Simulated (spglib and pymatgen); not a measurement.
## RbTeHOF$_{4}$ in Cc

Space group Cc (No. 9); a = 16.1078 Å, b = 4.9834 Å, c = 14.0756 Å, α = γ = 90.00°, β = 94.31°

| atom | site | symmetry | x | y | z |
|---|---|---|---|---|---|
| Rb | 4a | 1 | 0.2362 | 0.4043 | 0.4870 |
| Rb | 4a | 1 | 0.4421 | 0.0823 | 0.7505 |
| Te | 4a | 1 | 0.4983 | 0.5210 | 0.0034 |
| Te | 4a | 1 | 0.1807 | 0.0170 | 0.7456 |
| H | 4a | 1 | 0.2724 | 0.3775 | 0.2457 |
| H | 4a | 1 | 0.4066 | 0.1280 | 0.9935 |
| O | 4a | 1 | 0.2804 | 0.1922 | 0.2725 |
| O | 4a | 1 | 0.3987 | 0.6829 | 0.4696 |
| F | 4a | 1 | 0.2703 | 0.6951 | 0.2159 |
| F | 4a | 1 | 0.1977 | 0.1112 | 0.8863 |
| F | 4a | 1 | 0.1845 | 0.1235 | 0.1092 |
| F | 4a | 1 | 0.1196 | 0.3199 | 0.2774 |
| F | 4a | 1 | 0.4886 | 0.4081 | 0.1421 |
| F | 4a | 1 | 0.0581 | 0.3302 | 0.4890 |
| F | 4a | 1 | 0.4899 | 0.4017 | 0.3607 |
| F | 4a | 1 | 0.4099 | 0.1845 | 0.5328 |

Question: Do the factor-group analysis of the Γ-point phonons.

Answer: Point group m, 32 atoms in the primitive cell, 96 modes. Γ = 48A' + 48A''. Acoustic: 2A' + A''. IR active: 46A' + 47A''. Raman active: 46A' + 47A''. Silent: none. (Labels as in phonopy's character tables, standard setting.)

Question: State what symmetry allows for the dielectric, piezoelectric and elastic tensors.

Answer: 
```
Property                                                                                                    Result
------------------------  ----------------------------------------------------------------------------------------
Point group                                                                                                      m
Centre of inversion                                                                                             no
Chiral (Sohncke) group                                                                                          no
Spontaneous polarisation                                                                  allowed, components x, z
Dielectric tensor                                                       4 independent; non-zero ε11, ε22, ε33, ε13
Piezoelectric tensor                     10 independent; non-zero d11, d12, d13, d15, d24, d26, d31, d32, d33, d35
Elastic tensor            13 independent; non-zero C11, C12, C13, C15, C22, C23, C25, C33, C35, C44, C46, C55, C66
```

(Cartesian frame: b along y, a along x; Voigt indices.)

Coordinates from mp-698479 of the Materials Project (computed, not measured). Analysis: spglib and pymatgen, 0.01 Å.
